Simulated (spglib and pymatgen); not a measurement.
**CaSiAu in P-6m2**

Space group P-6m2 (No. 187); a = 4.3276 Å, b = 4.3276 Å, c = 3.9425 Å, α = 90.00°, β = 90.00°, γ = 120.00°

```tsv
atom	site	symmetry	x	y	z
Ca	1a	-6m2	0.0000	0.0000	0.0000
Si	1f	-6m2	0.6667	0.3333	0.5000
Au	1d	-6m2	0.3333	0.6667	0.5000
```

Task: What layers does a cut along (100) meet, and what is the surface unit cell?

Result: Surface mesh 3.942 Å × 4.328 Å, angle 90.0°, area 17.06 Å². The stacking repeats (up to a lateral shift) every 3.748 Å. Layers (atoms within 0.1 Å grouped), per mesh:

```csv
layer,height (Å),atoms,gap to next (Å)
1,0.00,Ca,1.25
2,1.25,Au,1.25
3,2.50,Si,1.25
```

Coordinates from mp-1227046 of the Materials Project (computed, not measured). Analysis: spglib and pymatgen, 0.01 Å.
